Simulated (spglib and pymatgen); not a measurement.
**RbSc(WO4)2: a form to analyse**

This cell was written in a non-standard basis with a shifted origin.

```
RbSc(WO4)2
1.0
    0.00000   -10.25892     0.00000
    5.45862    -5.12946     0.00000
   -4.78615     0.00000     5.63039
O Rb Sc W
16 2 2 4
Direct
  0.27065   0.78302   0.47178
  0.14117   0.13440   0.95726
  0.93394   0.49030   0.81593
  0.51679   0.38316   0.58212
  0.65441   0.38316   0.08212
  0.86164   0.02726   0.22345
  0.27879   0.13440   0.45726
  0.94054   0.36890   0.41268
  0.55066   0.14866   0.12670
  0.52493   0.73454   0.56760
  0.85504   0.14866   0.62670
  0.50069   0.78302   0.97178
  0.24492   0.36890   0.91268
  0.13012   0.49030   0.31593
  0.29489   0.73454   0.06760
  0.66546   0.02726   0.72345
  0.09658   0.75878   0.76969
  0.69900   0.75878   0.26969
  0.67819   0.75878   0.76969
  0.11739   0.75878   0.26969
  0.60108   0.36500   0.81087
  0.20730   0.15256   0.72851
  0.19450   0.15256   0.22851
  0.58828   0.36500   0.31087
```

Q: Reduce this cell to its standard setting and name the space group.

A: Monoclinic, point group 2/m, Pearson symbol mS48; the primitive cell holds 24 atoms. Sites, in one of the equivalent choices of origin:

Space group C2/c (No. 15); a = 10.9172 Å, b = 10.2589 Å, c = 7.3898 Å, α = 90.00°, β = 130.37°, γ = 90.00°

```json
[
 {"atom": "Rb", "site": "4e", "symmetry": "2", "x": "0.0000", "y": "0.1988", "z": "0.7500"},
 {"atom": "Sc", "site": "4e", "symmetry": "2", "x": "0.0000", "y": "0.2196", "z": "0.2500"},
 {"atom": "W", "site": "8f", "symmetry": "1", "x": "0.1969", "y": "0.4936", "z": "0.2088"},
 {"atom": "O", "site": "8f", "symmetry": "1", "x": "0.3122", "y": "0.0688", "z": "0.0624"},
 {"atom": "O", "site": "8f", "symmetry": "1", "x": "0.1949", "y": "0.1522", "z": "0.6070"},
 {"atom": "O", "site": "8f", "symmetry": "1", "x": "0.0121", "y": "0.3850", "z": "0.4521"},
 {"atom": "O", "site": "8f", "symmetry": "1", "x": "0.1342", "y": "0.0981", "z": "0.2038"}
]
```

The structure is the DFT-relaxed one (GGA, GGA+U or r2SCAN) of Materials Project entry mp-1209239. By spglib and pymatgen, symprec 0.01 Å.
